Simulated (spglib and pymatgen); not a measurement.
Space group Fm-3m (No. 225); a = b = c = 8.0350 Å, α = β = γ = 90.00°

```tsv
atom	site	symmetry	x	y	z
Sr	8c	-43m	0.2500	0.2500	0.2500
Ta	4a	m-3m	0.0000	0.0000	0.0000
Mn	4b	m-3m	0.5000	0.5000	0.5000
O	24e	4m.m	0.0000	0.0000	0.2474
```

Problem. Describe the stacking of atomic layers parallel to (211) and the surface mesh of an ideal cut.

Solution. Surface mesh 5.682 Å × 13.917 Å, angle 90.0°, area 79.07 Å². The stacking repeats (up to a lateral shift) every 1.640 Å. Layers (atoms within 0.1 Å grouped), per mesh:

```csv
layer,height (Å),atoms,gap to next (Å)
1,0.02,O2 Sr2 Mn Ta,0.82
2,0.84,O4,0.82
```

The structure is the DFT-relaxed one (GGA, GGA+U or r2SCAN) of Materials Project entry mp-1218683. (spglib and pymatgen; tolerance 0.01 Å.)
